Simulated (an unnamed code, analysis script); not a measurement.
# Easy axis and orbital moments of a free-standing square Re monolayer, spacing 3.288 Å, part 2 of 2

Which way do the moments of a free-standing square Re monolayer, spacing 3.288 Å point, and how firm is the answer?

unnamed code; PBE, PAW set soft_1.

So far, largest orbital moment of the d or f shell (μB): step 4 (moments along the normal, mesh 11×11×1) 0.252; step 5 (direction in plane, along a) 0.242; step 6 (direction in plane, across a) 0.242.

## (7) Moments along the normal, mesh 16×16×1

Level of this step: unnamed-code DFT on spinors with self-consistent spin-orbit coupling, moments typed along an axis; PBE, PAW set soft_1; PAW set soft_1 (unnamed code).

The anisotropy is a small difference of large sums over k, so the mesh is changed to 16×16×1.

Contents of input.yaml:

```yaml
crystal:
  lattice:
    - [3.288, 0.0, 0.0]
    - [0.0, 3.288, 0.0]
    - [0.0, 0.0, 14.0]
  atoms:
    - { symbol: Re, position: [0.0, 0.0, 0.5], spin: 3.38, spin_axis: [0.0, 0.0, 1.0] }
kpoints:
  mp_grid: { grid: [16, 16, 1] }
hamiltonian:
  xc: pbe
  noncollinear_xc: locally_collinear
  pseudopotentials: { kind: paw_fr, paw: { folder: soft_1 } }
scf:
  occupations: { method: fermi_dirac, width: 0.1 }
  max_iter: 120
  convergence: { dr2_threshold: 1.0e-08 }
  lower_state_search: "off"
basis:
  ecutwfc: 420.0
magnetization:
  noncollinear: true
  spin_orbit: true
output:
  hubbard: { sites: [{ species: Re, l: d }] }
```

Started as:

```bash
> dft run input.yaml --threads 1 --pin off --max-ram 2048MiB --backend cpu --events-out ev --progress --plain --runs-dir out
```

Numbers of over 12 decimals in the logs are rounded to 6 here.

Log:

```text
[...]
Crystal: 1 atoms, lattice volume = 151.353 Å³
Basis set: ecut = 420 eV, 2991 PW (Γ)
Bands: 24, of which v1, the nominal top of the filled ones, is band 15 counted from 1 (14 counted from 0)
Symmetry: 8 space group operations + 8 with time reversal
[...]
k-points: 45 of 256 (time reversal used)
Projection manifold: j_resolved (fully-relativistic pseudo-atomic orbitals)
[...]
k-point 1: bands = [... 11 lower, -3.4066, -2.5654, -2.4270, -1.8563, -1.1361, -0.7480, -0.4811, 0.1442, ... 5 higher]
  k-point 2: bands = [... 11 lower, -3.3583, -2.6207, -2.4457, -1.9107, -1.2564, -0.6963, -0.1658, -0.1528, ... 5 higher]
  k-point 44: bands = [... 11 lower, -2.7754, -2.2888, -0.9614, -0.7752, 0.1240, 0.2251, 1.6079, 1.6209, ... 5 higher]
--- Occupation matrices: 1 shell (Löwdin-built; ε = 2.00e-2, provisional) ---
  Re0 d_5D: site group D4h (4/mmm)
[...]
[key lines of the parts left out:]
SCF converged after 14 iterations
Magnetization: |M| = 3.6874 μB,  M = (+0.0000, +0.0000, +3.6874) μB
Free energy (F): -10890.041536 eV
Fermi energy:    -1.289113 eV
```

Wall time 28 s (1 thread of Intel Xeon 6975P-C (Granite Rapids), shared host); peak memory 0.71 GiB.

It ends ferromagnetic, with 3.13 μB on the largest site. The orbital moment of Re no. 1 has a size of 0.24 μB.

For the largest orbital moment of the d or f shell, step 4 gave 0.252 μB; this run, with k-mesh 16×16×1, gives 0.244 μB (-3 %).

## (8) Force theorem on 16×16×1

The force theorem adds spin–orbit coupling to the states of one collinear run, with charge and longitudinal magnetisation frozen, and gives all directions at once.

input.yaml, the sections that differ from step 7:

```yaml
crystal:
  lattice:
    - [3.288, 0.0, 0.0]
    - [0.0, 3.288, 0.0]
    - [0.0, 0.0, 14.0]
  atoms:
    - { symbol: Re, position: [0.0, 0.0, 0.5], spin: 3.38 }
magnetization:
  spin_polarized: true
hamiltonian:
  xc: pbe
  pseudopotentials: { kind: paw, paw: { folder: soft_1 } }
output:
  eigenstates:
    nscf_kmesh: { grid: [16, 16, 1] }
    top_band: c69
    magnetocrystalline_anisotropy:
      directions:
        - [0, 0, 1]
        - [1.0, 0.0, 0.0]
        - [0.0, 1.0, 0.0]
        - [0.707107, 0.0, 0.707107]
checkpoint:
  read: start
# kpoints, scf, basis: as in step 7
```

Log:

```text
Warning: checkpoint.read: spin seed differs: saved <digest>, current <digest>; the loaded state replaces the seed-built initial guess (but the starting_ns of a DFT+U solve that opens without the state's occupation matrices), so the run may converge into the producing seed's basin, or, where the symmetry group that follows from this deck's starting moments and starting_ns does not hold the saved magnetisation, lose th [...]
[...]
Crystal: 1 atoms, lattice volume = 151.353 Å³
Basis set: ecut = 420 eV, 2991 PW (Γ)
Bands: 14, of which v1, the nominal top of the filled ones, is band 8 counted from 1 (7 counted from 0)
Symmetry: 16 space group operations
[...]
k-points: 45 of 256
[...]
SCF iter   1: F=—  HF=-10863.109021 eV  |F-HF|=—  |Δ(HF+E_count)|=         —  Δρ=3.12e-7 (↑2.78e-7 ↓3.12e-7)  dr2=4.42e-10  dr2_m=2.35e-11  M=3.972 μB ∫|m|=3.973 μB  β_m=0.30  ethr=9.13e-8  ⟨swp⟩=4.2  Hψ=10702  notcnv=0
eigensolver tolerance schedule: the retry pair's looser diagonalisation over-reported the residual by 31018.26 of it (diagonalisation noise at 10.60 of the residual, at the tolerance the schedule requests for it); recorded, not acted on — ethr = c·dr2/N_el stays at c = 1.0e-1
[...]
SCF iter   2: F=—  HF=-10863.109022 eV  |F-HF|=—  |Δ(HF+E_count)|=   1.23e-6  Δρ=2.53e-7 (↑1.92e-7 ↓2.53e-7)  dr2=1.29e-10  dr2_m=2.48e-11  M=3.972 μB ∫|m|=3.973 μB  β_m=0.43  ethr=2.94e-12  ⟨swp⟩=6.5  Hψ=4746  notcnv=0
SCF iter   3: F=-10863.109022 eV  HF=-10863.109022 eV  |F-HF|=3.24e-10  |Δ(HF+E_count)|=  5.77e-10  Δρ=1.65e-7 (↑1.17e-7 ↓1.65e-7)  dr2=5.40e-11  dr2_m=1.07e-11  M=3.972 μB ∫|m|=3.973 μB  ethr=1.00e-12  ⟨swp⟩=1.1  Hψ=3376  notcnv=0
SCF 1 converged in 3 iterations: F = -10863.109022 eV  dr2 = 5.40e-11
[...]
NSCF: frozen V_eff on 45 k-points
Magnetocrystalline anisotropy: 0 of 45 k-points coupled
Magnetocrystalline anisotropy: 45 of 45 k-points coupled
SCF converged after 3 iterations
Magnetization: 3.9725 μB (9.4862 up, 5.5138 down)
Absolute magnetization: 3.9734 μB (∫|ρ↑−ρ↓|, with the PAW one-centre terms)
[...]
Per-site moments (μB) at R_I (Å): [(3.384134, 1.3563)]
Free energy (F): -10863.109022 eV
[...]
Internal energy: -10863.049077 eV  (E = F + TS)
E sigma→0 (E₀):  -10863.079050 eV
Entropy (-TS):   -0.059945 eV (-59.945 meV/atom)
Fermi energy:    -1.198660 eV
[...]
--- Band table (eV; the first three rows and the last of 90) ---
  k-point 0 ↑: bands = [... 4 lower, -6.0756, -3.7734, -3.4364, -2.1262, -2.1262, -1.1368, -0.6035, 2.4351, ... 2 higher]
  k-point 1 ↑: bands = [... 4 lower, -6.0045, -3.7355, -3.4203, -2.2388, -2.1209, -1.1807, -0.4731, 2.4864, ... 2 higher]
  k-point 2 ↑: bands = [... 4 lower, -5.7996, -3.6238, -3.3686, -2.4978, -2.1058, -1.3023, -0.1554, 2.6403, ... 2 higher]
  k-point 44 ↓: bands = [... 4 lower, -2.1580, -0.7346, -0.7346, 0.2869, 1.7195, 3.2102, 3.2102, 4.7090, ... 2 higher]
```

It took 42 s on 1 thread; peak memory 0.71 GiB.

magnetocrystalline_anisotropy.tsv:

```text
# direction_x	direction_y	direction_z	energy_mev	energy_tetrahedra_mev	beyond_first_order_mev	atom_0_mev	spread_mev	spread_tetrahedra_mev	orbital_0_along_direction_mub
# format = dft-magnetocrystalline-anisotropy/3
# nscf_kmesh_grid = 16 16 1
# nscf_kmesh_shift = 0 0 0
# n_bands = 77
# occupation_method = fermi_dirac
# smearing_width_ev = 0.1
# xc_rung = gga
# a1_ang = 3.288 0 0
# a2_ang = 0 3.288 0
# a3_ang = 0 0 14
# atom = 0 Re 0 0 0.5
# kernel_functional = own
# kernel_scale = 1.07239
# goldstone_residual = 0.0320062
# bands_end_over_fermi_ev = 32.6283
# easy_direction_run = 0
# easy_direction_tetrahedra = 0
0	0	1	0	0	1.41164	0	0	0	0.124462
1	0	0	9.39428	8.33283	1.03913	2.51889	3.69553	8.26949	0.0996151
0	1	0	9.39428	8.33283	1.03913	2.51889	3.69553	8.26949	0.0996151
0.707107	0	0.707107	5.05671	4.8818	0.905044	1.74468	1.87549	4.63126	0.113855
```

## (9) Moments along the normal, mesh 16×16×1, locked

The same with the directions locked, which keeps moments from canting off the axis.

input.yaml, the sections that differ from step 8:

```yaml
crystal:
  lattice:
    - [3.288, 0.0, 0.0]
    - [0.0, 3.288, 0.0]
    - [0.0, 0.0, 14.0]
  atoms:
    - { symbol: Re, position: [0.0, 0.0, 0.5], spin: 3.38, spin_axis: [0.0, 0.0, 1.0] }
hamiltonian:
  xc: pbe
  noncollinear_xc: locally_collinear
  pseudopotentials: { kind: paw_fr, paw: { folder: soft_1 } }
magnetization:
  noncollinear: true
  spin_orbit: true
  spin_locking: { lock_directions: true }
output:
  hubbard: { sites: [{ species: Re, l: d }] }
# kpoints, scf, basis: as in step 8
# checkpoint: removed
```

Log:

```text
[...]
Crystal: 1 atoms, lattice volume = 151.353 Å³
Basis set: ecut = 420 eV, 2991 PW (Γ)
Bands: 24, of which v1, the nominal top of the filled ones, is band 15 counted from 1 (14 counted from 0)
Symmetry: 8 space group operations + 8 with time reversal
[...]
k-points: 45 of 256 (time reversal used)
Projection manifold: j_resolved (fully-relativistic pseudo-atomic orbitals)
[...]
k-point 1: bands = [... 11 lower, -3.4066, -2.5656, -2.4271, -1.8563, -1.1360, -0.7481, -0.4811, 0.1441, ... 5 higher]
  k-point 2: bands = [... 11 lower, -3.3583, -2.6208, -2.4459, -1.9107, -1.2563, -0.6964, -0.1659, -0.1528, ... 5 higher]
  k-point 44: bands = [... 11 lower, -2.7755, -2.2890, -0.9615, -0.7753, 0.1240, 0.2250, 1.6079, 1.6207, ... 5 higher]
--- Occupation matrices: 1 shell (Löwdin-built; ε = 2.00e-2, provisional) ---
  Re0 d_5D: site group D4h (4/mmm)
[...]
[key lines of the parts left out:]
SCF converged after 10 iterations
Magnetization: |M| = 3.6872 μB,  M = (+0.0000, -0.0000, +3.6872) μB
Free energy (F): -10890.041536 eV
Fermi energy:    -1.289191 eV
```

Wall time 30 s (1 thread); peak memory 0.71 GiB.

It ends ferromagnetic, with 3.13 μB on the largest site. The orbital moment of Re no. 1 has a size of 0.24 μB.

## (10) Moments along the normal, mesh 22×22×1

The anisotropy is a small difference of large sums over k, so the mesh is changed to 22×22×1.

input.yaml, as its differences from that of step 9:

```diff
@@ -8,3 +8,3 @@
 kpoints:
-  mp_grid: { grid: [16, 16, 1] }
+  mp_grid: { grid: [22, 22, 1] }
 hamiltonian:
@@ -23,3 +23,2 @@
   spin_orbit: true
-  spin_locking: { lock_directions: true }
 output:
```

Log:

```text
[...]
Crystal: 1 atoms, lattice volume = 151.353 Å³
Basis set: ecut = 420 eV, 2991 PW (Γ)
Bands: 24, of which v1, the nominal top of the filled ones, is band 15 counted from 1 (14 counted from 0)
Symmetry: 8 space group operations + 8 with time reversal
[...]
k-points: 78 of 484 (time reversal used)
Projection manifold: j_resolved (fully-relativistic pseudo-atomic orbitals)
[...]
k-point 1: bands = [... 11 lower, -3.4169, -2.5587, -2.4071, -1.8364, -1.1177, -0.7478, -0.5480, 0.2339, ... 5 higher]
  k-point 2: bands = [... 11 lower, -3.3920, -2.5406, -2.4635, -1.8877, -1.1847, -0.7258, -0.3481, 0.0130, ... 5 higher]
  k-point 77: bands = [... 11 lower, -2.7775, -2.2771, -0.9511, -0.7666, 0.1168, 0.2298, 1.6014, 1.6425, ... 5 higher]
--- Occupation matrices: 1 shell (Löwdin-built; ε = 2.00e-2, provisional) ---
  Re0 d_5D: site group D4h (4/mmm)
[...]
[key lines of the parts left out:]
SCF converged after 14 iterations
Magnetization: |M| = 3.7215 μB,  M = (-0.0000, -0.0000, +3.7215) μB
Free energy (F): -10890.041784 eV
Fermi energy:    -1.284194 eV
```

The job ended after 43 s (1 thread; peak memory 0.88 GiB).

It ends ferromagnetic, with 3.15 μB on the largest site. The orbital moment of Re no. 1 has a size of 0.25 μB.

## (11) Moments along the normal, mesh 29×29×1

The anisotropy is a small difference of large sums over k, so the mesh is changed to 29×29×1.

input.yaml, as its differences from that of step 10:

```diff
@@ -8,3 +8,3 @@
 kpoints:
-  mp_grid: { grid: [22, 22, 1] }
+  mp_grid: { grid: [29, 29, 1] }
 hamiltonian:
```

Log:

```text
[...]
Crystal: 1 atoms, lattice volume = 151.353 Å³
Basis set: ecut = 420 eV, 2991 PW (Γ)
Bands: 24, of which v1, the nominal top of the filled ones, is band 15 counted from 1 (14 counted from 0)
Symmetry: 8 space group operations + 8 with time reversal
[...]
k-points: 120 of 841 (time reversal used)
Projection manifold: j_resolved (fully-relativistic pseudo-atomic orbitals)
[...]
k-point 1: bands = [... 11 lower, -3.4205, -2.5642, -2.3964, -1.8248, -1.1076, -0.7482, -0.5819, 0.2847, ... 5 higher]
  k-point 2: bands = [... 11 lower, -3.4063, -2.5425, -2.4387, -1.8639, -1.1471, -0.7401, -0.4547, 0.1218, ... 5 higher]
  k-point 119: bands = [... 11 lower, -2.7796, -2.2699, -0.9494, -0.7674, 0.0763, 0.2272, 1.5451, 1.5728, ... 5 higher]
--- Occupation matrices: 1 shell (Löwdin-built; ε = 2.00e-2, provisional) ---
  Re0 d_5D: site group D4h (4/mmm)
[...]
[key lines of the parts left out:]
SCF converged after 14 iterations
Magnetization: |M| = 3.7223 μB,  M = (+0.0000, +0.0000, +3.7223) μB
Free energy (F): -10890.042165 eV
Fermi energy:    -1.284101 eV
```

It took 80 s on 1 thread; peak memory 1.1 GiB.

It ends ferromagnetic, with 3.16 μB on the largest site. The orbital moment of Re no. 1 has a size of 0.25 μB.

The spin–orbit runs not shown (13) differ from those above in the direction alone.

## (12) Analysis

Moments typed tilted by 45 degrees turned away from that direction in at least one run, so that direction is left out.

Directions (Cartesian, up to a sign that does not matter): normal = (0, 0, 1); in plane, along a = (1, 0, 0); in plane, across a = (0, 1, 0).

Energies by direction:

| method | basis | mesh | smearing (eV) | E normal (meV/cell) | E in plane, along a (meV/cell) | E in plane, across a (meV/cell) | cost of the runs that converged (core minutes) |
| --- | --- | --- | --- | --- | --- | --- | --- |
| self-consistent | PAW set soft_1 | 11x11x1 | 0.1 | 0 | 7.251 | 7.251 | 1.826 |
| self-consistent | PAW set soft_1 | 16x16x1 | 0.1 | 0 | 7.15 | 7.15 | 3.597 |
| force theorem | PAW set soft_1 | 16x16x1 | 0.1 | 0 | 9.394 | 9.394 | 0.7083 |
| self-consistent, locked | PAW set soft_1 | 16x16x1 | 0.1 | 0 | 7.15 | 7.15 | 3.219 |
| self-consistent | PAW set soft_1 | 22x22x1 | 0.1 | 0 | 7.418 | 7.418 | 6.445 |
| self-consistent | PAW set soft_1 | 29x29x1 | 0.1 | 0 | 7.409 | 7.409 | 10.13 |

Atoms are numbered from 1 in the order of the input (the log counts from 0); those that repeat these sizes, with either sign, are left out. Spin and orbital moments of the d and f shells:

| method | basis | mesh | direction | atom | shell spin along it (μB) | orbital moment along it (μB) |
| --- | --- | --- | --- | --- | --- | --- |
| self-consistent | PAW set soft_1 | 11x11x1 | normal | Re no. 1 | 3.519 | 0.2519 |
| self-consistent | PAW set soft_1 | 11x11x1 | in plane, along a | Re no. 1 | 3.461 | 0.2416 |
| self-consistent | PAW set soft_1 | 11x11x1 | in plane, across a | Re no. 1 | 3.461 | 0.2416 |
| self-consistent | PAW set soft_1 | 16x16x1 | normal | Re no. 1 | 3.465 | 0.2438 |
| self-consistent | PAW set soft_1 | 16x16x1 | in plane, along a | Re no. 1 | 3.432 | 0.2461 |
| self-consistent | PAW set soft_1 | 16x16x1 | in plane, across a | Re no. 1 | 3.432 | 0.2461 |
| self-consistent, locked | PAW set soft_1 | 16x16x1 | normal | Re no. 1 | 3.465 | 0.2437 |
| self-consistent, locked | PAW set soft_1 | 16x16x1 | in plane, along a | Re no. 1 | 3.432 | 0.2461 |
| self-consistent, locked | PAW set soft_1 | 16x16x1 | in plane, across a | Re no. 1 | 3.432 | 0.2461 |
| self-consistent | PAW set soft_1 | 22x22x1 | normal | Re no. 1 | 3.491 | 0.246 |
| self-consistent | PAW set soft_1 | 22x22x1 | in plane, along a | Re no. 1 | 3.457 | 0.2436 |
| self-consistent | PAW set soft_1 | 22x22x1 | in plane, across a | Re no. 1 | 3.457 | 0.2436 |
| self-consistent | PAW set soft_1 | 29x29x1 | normal | Re no. 1 | 3.492 | 0.2456 |
| self-consistent | PAW set soft_1 | 29x29x1 | in plane, along a | Re no. 1 | 3.458 | 0.2438 |
| self-consistent | PAW set soft_1 | 29x29x1 | in plane, across a | Re no. 1 | 3.458 | 0.2438 |

## (13) Outcome

| Item | Value |
| --- | --- |
| easy direction among those tried, spin–orbit part | normal |
| hardest less easiest direction, mesh 29x29x1 | 7.41 meV a cell of 1 atom |
| orbital moment of Re no. 1 along its axis, moments normal | 0.246 μB |

**Reading.** The easy direction among those tried is normal, by 7.41 meV a cell against the hardest one tried, on the mesh 29x29x1. All levels agree on the spin–orbit part's easy direction. E(in plane, along a) − E(normal) runs from 7.15 to 9.39 meV over the levels, while their cost spans 0.71 to 10 core minutes. The size of the anisotropy is not settled between the levels. The two directions in the plane give one energy. On Re no. 1 the orbital moment's part along the typed axis, for moments normal, is parallel to the spin, 7.0 % of it. Magnetic dipole terms are not in these energies. Point dipoles of the size of the site spins add -0.10 meV for «in plane, along a» and -0.10 meV for «in plane, across a» against «normal», which leaves the lowest direction as it is. All of this holds for the ferromagnetic order, the only one run; whether the real compound orders so is not tested. Energies are free energies at a smearing of 0.1 eV, and with partly filled levels differences shift, at times strongly, as the smearing goes to zero. The cell was taken as built, with atoms unrelaxed. In doubt: the program's search for lower states was switched off, so a lower magnetic state than those reached may exist.

[Logs and program files are shortened in this print: banners, set-up blocks, solver, clock and traceback lines can be left out without a mark of their own.]

[Logs are printed without paths, hosts, clocks, repeated set-up lines and the standing remarks that a program may print on its own settings, such as how far it seeks lower states.]

[Hosts, paths, dates, database ids (printed as entryN), source tags and the programs' standing remarks are cut or masked in the printed files.]
